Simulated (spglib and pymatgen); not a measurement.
Space group Pnma (No. 62); a = 5.628 Å, b = 7.487 Å, c = 5.191 Å, α = β = γ = 90.00°

```json
[
 {"atom": "Tm", "site": "4c", "symmetry": ".m.", "x": "0.4267", "y": "0.2500", "z": "0.4784"},
 {"atom": "V", "site": "4b", "symmetry": "-1", "x": "0.0000", "y": "0.0000", "z": "0.5000"},
 {"atom": "O", "site": "4c", "symmetry": ".m.", "x": "0.0501", "y": "0.2500", "z": "0.6241"},
 {"atom": "O", "site": "8d", "symmetry": "1", "x": "0.1879", "y": "0.0611", "z": "0.1911"}
]
```

All V atoms are moved by 0.15 Å along [010], the rest is kept.

### Question
Give the symmetry of the changed crystal and its independent sites.

### Answer
Orthorhombic, point group mm2 (order 4, from 8), Pearson symbol oP20. Sites in one of the equivalent settings:

Space group Pna2₁ (No. 33); a = 5.6277 Å, b = 5.1909 Å, c = 7.4866 Å, α = 90.00°, β = 90.00°, γ = 90.00°

```json
[
 {"atom": "Tm", "site": "4a", "symmetry": "1", "x": "0.0733", "y": "0.9784", "z": "0.2500"},
 {"atom": "V", "site": "4a", "symmetry": "1", "x": "0.0000", "y": "0.5000", "z": "0.4800"},
 {"atom": "O", "site": "4a", "symmetry": "1", "x": "0.4499", "y": "0.1241", "z": "0.2500"},
 {"atom": "O", "site": "4a", "symmetry": "1", "x": "0.1879", "y": "0.1911", "z": "0.5611"},
 {"atom": "O", "site": "4a", "symmetry": "1", "x": "0.1879", "y": "0.1911", "z": "0.9389"}
]
```

The structure is the DFT-relaxed one (GGA, GGA+U or r2SCAN) of Materials Project entry mp-755258. Worked out with spglib and pymatgen to 0.01 Å.
